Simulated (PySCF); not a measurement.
Gas-phase reaction: AlH + H2 + NH3 = AlH3.NH3

Computed with PySCF (xtb for GFN2) and rigid-rotor harmonic-oscillator thermochemistry at 1 bar. † marks an energy on the PBE0/def2-TZVP geometry and frequencies; other levels use their own. CCSD(T) freezes the core. All species are closed-shell singlets. B3LYP is the form with VWN-RPA correlation. Adducts (AlH3.NH3) have no counterpoise correction, and HF, PBE, BLYP, B3LYP and PBE0 lack dispersion. AlH3.NH3: computed as isolated molecules; such fragments, hydroxides, amides, oligomers or adducts are transient or little studied in the gas. CCSD(T) isn't extrapolated to the basis-set limit; its ΔH°(298 K) is -253.3 kJ in def2-SVP and -233.9 kJ in def2-TZVPP. The harmonic model lacks anharmonicity and excited electronic states, which grow with temperature; levels with a mode under 35 cm⁻¹ are left out.

ΔH° and ΔS° at 298 K: B3LYP/def2-TZVP† -222 kJ, -241 J/K; CCSD(T)/def2-SVP† -253 kJ, -241 J/K; GFN2-xTB -416 kJ, -230 J/K.

### Question
With the heat capacities included, give log10 K (1 bar) at 500, 1200, 1400, 1800, 2000 K from B3LYP/def2-TZVP†, CCSD(T)/def2-SVP†, GFN2-xTB.

### Answer
| T (K) | B3LYP/def2-TZVP† | CCSD(T)/def2-SVP† | GFN2-xTB |
|---|---|---|---|
| 500 | 10.6 | 13.8 | 31.5 |
| 1200 | -2.9 | -1.5 | 6.3 |
| 1400 | -4.2 | -3.0 | 3.8 |
| 1800 | -5.8 | -5.0 | 0.6 |
| 2000 | -6.4 | -5.6 | -0.5 |
